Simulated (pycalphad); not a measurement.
CALPHAD calculation (pycalphad, COST 507 light-alloy database (1999)), 1 atm. These are 1990s assessments: newer ones move some temperatures and phases. Kinetics are ignored, which matters at the lower temperatures.

**Question.** How does the equilibrium phase assembly of Zn-9.63Cu (at.%) change on cooling from 577 °C to 27 °C?

**Answer.** 
| T (°C) | phases above | phases below |
|---|---|---|
| 576.2 | liquid | hcp + liquid |
| 421.3 | hcp + liquid | hcp + hcp (Zn) |
Changes were sought between steps of 25 K, so a narrower field can be missed.

In Cu-Zn the hcp model also describes the ε phase near CuZn₄.
